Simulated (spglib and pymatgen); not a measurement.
Simulated powder pattern, Cu Kα1, λ = 1.54056 Å (kinematic, ideal powder, no thermal factors, no anomalous dispersion; the 14 strongest lines at most, above 1 %, up to 2θ = 90°):

```json
[
 {"2θ (°)": "23.38", "I/Imax (%)": "20"},
 {"2θ (°)": "28.87", "I/Imax (%)": "47"},
 {"2θ (°)": "33.42", "I/Imax (%)": "21"},
 {"2θ (°)": "35.42", "I/Imax (%)": "82"},
 {"2θ (°)": "39.29", "I/Imax (%)": "100"},
 {"2θ (°)": "39.50", "I/Imax (%)": "73"},
 {"2θ (°)": "44.65", "I/Imax (%)": "37"},
 {"2θ (°)": "47.81", "I/Imax (%)": "15"},
 {"2θ (°)": "63.55", "I/Imax (%)": "22"},
 {"2θ (°)": "63.69", "I/Imax (%)": "18"},
 {"2θ (°)": "69.93", "I/Imax (%)": "18"},
 {"2θ (°)": "70.21", "I/Imax (%)": "30"},
 {"2θ (°)": "71.62", "I/Imax (%)": "15"},
 {"2θ (°)": "80.90", "I/Imax (%)": "16"}
]
```

Q: Pick the candidate that matches the pattern.
(A) Y2(B2Rh3)3, P6/mmm (No. 191), a = b = 5.5738 Å, c = 8.5200 Å, α = β = 90.00°, γ = 120.00°
(B) NdRhO3, Pnma (No. 62), a = 5.8318 Å, b = 7.7936 Å, c = 5.3617 Å, α = β = γ = 90.00°
(C) Nd(BRh)4, P4₂/nmc, origin choice 1 (No. 137), a = b = 5.3764 Å, c = 7.5500 Å, α = β = γ = 90.00°
(D) Nd2Ge5Rh3, Ibam (No. 72), a = 10.0960 Å, b = 12.0155 Å, c = 6.0513 Å, α = β = γ = 90.00°

A: C, Nd(BRh)4, P4₂/nmc, origin choice 1 (No. 137), a = b = 5.3764 Å, c = 7.5500 Å, α = β = γ = 90.00°

Other candidates: Nd2Ge5Rh3, DFT-relaxed, Materials Project mp-18678; NdRhO3, DFT-relaxed, Materials Project mp-4582; Y2(B2Rh3)3, DFT-relaxed, Materials Project mp-1216181.

The structure is the DFT-relaxed one (GGA, GGA+U or r2SCAN) of Materials Project entry mp-973480. By spglib and pymatgen, symprec 0.01 Å.
